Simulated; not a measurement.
C$_{2}$HO$_{2}$ (SMILES O=[C-]C=O), charge -1, singlet, geometry from GFN2-xTB (a gas-phase anion, which may not be bound at this level). Base run: the program with BLYP/6-311G**.

The program was given this input:
Input for the program:
```yaml
crystal:
  periodic: [false, false, false]
  atoms:
    - {symbol: C, position_ang: [0.31713830, 0.54782505, -0.19540831]}
    - {symbol: C, position_ang: [-0.03599745, -0.70869134, 0.06198081]}
    - {symbol: O, position_ang: [0.81236598, 1.62949696, 0.08359265]}
    - {symbol: O, position_ang: [-1.13968581, -1.34581562, 0.02327185]}
    - {symbol: H, position_ang: [0.93171368, -1.30425298, -0.05435090]}
basis:
  gaussian:
    orbitals: 6-311G__.json
hamiltonian:
  xc: blyp
total_charge: -1
```
The basis file holds 6-311G** in the JSON format of the Basis Set Exchange.

The base run was repeated with changes; each row names its change, and settings that it needs were set with it.

```
change                                                            ΔE vs base (kcal/mol)  <S^2>
----------------------------------------------------------------  ---------------------  -----
base                                                                              0.000  0.000
charge = 0; multiplicity = 4                                                      102.9  3.756
charge = 1; multiplicity = 1                                                      242.3  0.000
charge = -1; multiplicity = 5; reference = restricted open-shell                  162.7  6.000
charge = -1; multiplicity = 5                                                     160.9  6.006
charge = -1; multiplicity = 3; reference = restricted open-shell                  28.00  2.000
charge = -1; multiplicity = 3                                                     27.06  2.004
reference = unrestricted                                                          0.000  0.000
charge = -2; multiplicity = 2                                                     172.6  0.753
charge = 0; multiplicity = 2                                                      20.81  0.754
charge = 0; multiplicity = 4; reference = restricted open-shell                   104.7  3.750
```

All states are at the same geometry, so the differences are vertical. Another spin state of an ion may lie lower. Anions depend strongly on diffuse functions, and one that lies above the neutral species isn't bound at this level. A row whose <S^2> is well above S(S+1) is a mixture of spin states.
